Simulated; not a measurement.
# Quick settings and what they miss: SiO2 (R32, 9 atoms in the cell)

Self-consistent single point.

```xyz
9
Lattice="4.0106 2.3155 2.6396 -4.0106 2.3155 2.6396 0.0000 -4.6310 2.6396" Properties=species:S:1:pos:R:3 pbc="T T T"
Si     1.7299     0.0000     3.9594
Si    -0.8650     1.4981     3.9594
Si    -0.8650    -1.4981     3.9594
O     -1.5281     0.0000     3.9594
O      0.7641    -1.3234     3.9594
O      0.7641     1.3234     3.9594
O     -1.3376    -2.3142     2.6396
O      2.6730    -0.0013     2.6396
O     -1.3354     2.3155     2.6396
```

Level of theory: PBEsol, PAW files made with PBE (plane waves).

Base settings: basis.ecutwfc = 30.9 Ry; kpoints.mp_grid.grid = 5 5 5; hamiltonian.xc = pbesol; hamiltonian.pseudopotentials = {kind: paw} (the program's default PAW files); scf.occupations.method = gaussian; scf.occupations.width = 0.0015 Ry.

Tight run (finer mesh or higher cutoff; not a proven limit): basis.ecutwfc: 30.9 Ry → 43.4 Ry; kpoints.mp_grid.grid: 5 5 5 → 7 7 7; scf.convergence.dr2_threshold: default (1e-07 eV) → 1e-09 eV. It gave top of the valence band (on the code's own zero) 0.05 eV; gap on the k-point mesh 5.59 eV; pressure -1.85 GPa; largest force (vector length) 0.274 eV/Å.

Quick runs, as changes from the base:
- A: the base itself
- B: kpoints.mp_grid.grid: 5 5 5 → 4 4 4; hamiltonian.xc: pbesol → lda; scf.occupations.method: gaussian → cold; scf.occupations.width: 0.0015 Ry → 0.01 Ry [LDA (PW92)]
- C: basis.ecutwfc: 30.9 Ry → 24.6 Ry; kpoints.mp_grid.grid: 5 5 5 → 6 6 6; scf.occupations.method: gaussian → fermi_dirac; scf.occupations.width: 0.0015 Ry → 0.0147 Ry; scf.convergence.dr2_threshold: default (1e-07 eV) → 0.0001 eV
- D: basis.ecutwfc: 30.9 Ry → 15.4 Ry; kpoints.mp_grid.grid: 5 5 5 → 4 4 4
- E: basis.ecutwfc: 30.9 Ry → 15.4 Ry; kpoints.mp_grid.grid: 5 5 5 → 2 2 2; scf.occupations.method: gaussian → fermi_dirac; scf.occupations.width: 0.0015 Ry → 0.0367 Ry

Energies are extrapolated to zero smearing width, which holds to low order in the width alone.

Dashes: energy of B, another energy zero.

Gaps are read on each run's own mesh, which may miss the band edges.

† marks runs with another functional, U, potentials or spin treatment: their distance from the tight run is not a convergence error alone.

The count of work is k-points × plane waves × bands × iterations; it is no time. 

Pressures in the table are the program's without its Pulay estimate, at a fixed set of plane waves; the tight run's value above holds the estimate.

The starting cell comes from a database of computed structures (which also holds hypothetical and non-ambient phases and stackings), without a prior relaxation at this level. Its lattice was rescaled by a random factor within 2.5 % of one.

```csv
run,energy less tight (meV/atom),pressure less tight (GPa),largest miss in a force vector (eV/Å),gap on the mesh less tight (eV),count of work / tight
A,3.1,-0.26,0.003,-0.008,0.23
B†,–,-3.64,0.330,-0.157,0.16
C,75.6,-5.62,0.013,-0.007,0.26
D,3039.1,-104.88,0.647,-0.439,0.057
E,3008.1,-103.95,0.706,-0.449,0.021
```

Among the runs at the tight run's level, the energy misses run from 3.1 to 3039.1 meV/atom.

Left out of this page: 1 run of the series outside the window shown, repeating another row's setting, or not comparable.

Keys are those of the program.
